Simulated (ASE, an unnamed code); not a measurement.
One thermal frame of Zn, cell Zn64, first heated far above this temperature, then brought to it, below the measured melting point of 693 K (tabulated, unchecked) (supercooled) [in the CHGNet run: it was liquid; mean temperature 631 K (target 620 K); density 6.22 g/cm³, volume +15 % from the start crystal's], 620 K, computed in the unnamed code (plane waves, PAW) at several levels on the same positions and k-sampling (one point, (1/4, 1/4, 1/4)); no spin polarisation or spin-orbit coupling.

The frame comes from MD with CHGNet (ASE). The base level is PBE (cutoff 420 eV), whose static pressure on this k-sampling is 0.2 GPa. On the run's last frame a denser k-mesh moved the forces by 0.065 eV/Å rms, the static pressure by -0.03 GPa and the free energy by -9 meV/atom, which is about how far such values are converged. That check is the base level's. Differences between levels on one k-sampling err less than the absolute values. Cutoffs of the other levels: 500 eV for r2SCAN, the files' default (420 eV for most) otherwise. Volume per atom 17.46 Å³.

| level | static pressure less the base's (GPa) | rms force change from the base (eV/Å) | cost |
|---|---|---|---|
| PBE | 0 | 0 | (base) |
| r2SCAN | ? | 0.05 | very roughly 3 core-minutes |

Problem. Some entries are withheld; supply them.

Solution. 
- r2SCAN, static pressure less the base's (GPa): -3.4

The unnamed code is a program for electronic structure.
